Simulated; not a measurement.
Defect migration in Si2N2O (Cmc2_1): interstitial Cu, charge state +1. The step: Cu moves alone to another site; the atom moves 1.92 Å along (0.00, 0.22, -0.31) of the unit cell; the moving atom starts with neighbours 2 N at 2.17; O at 2.25, O at 2.61, O at 2.75 Å and ends with O at 1.94, O at 1.95 Å. DFT values are from the program (plane-wave PAW, 420 eV unless said) in a cell of 80 host sites, spin-restricted, static, with no finite-size correction. The charge state is imposed; whether it is stable for some Fermi level was not computed. Sites that were not tried may lie lower. For the PBE band: the check of the saddle point's order was inconclusive, and it lies on a symmetry element of the cell, where a band can be held.

```csv
Level,Forward barrier (eV),Cost of the band or of the saddle's single point
"CHGNet universal potential (has no charge state), its own band",0.07,-
"PBE, the Γ point alone, band relaxed",0.19,very roughly 19 core-minutes
"PBE, a 2×2×2 k-point mesh shifted by half a step, same geometries",0.22,about 2.4 core-minutes (a rough figure)
"r2SCAN at 500 eV, the Γ point alone, same geometries",0.11,about 70 core-seconds (a rough figure)
"HSE06, Γ point alone, same geometries",0.11,around 4 core-minutes (rough)
```

The program is an electronic-structure code.
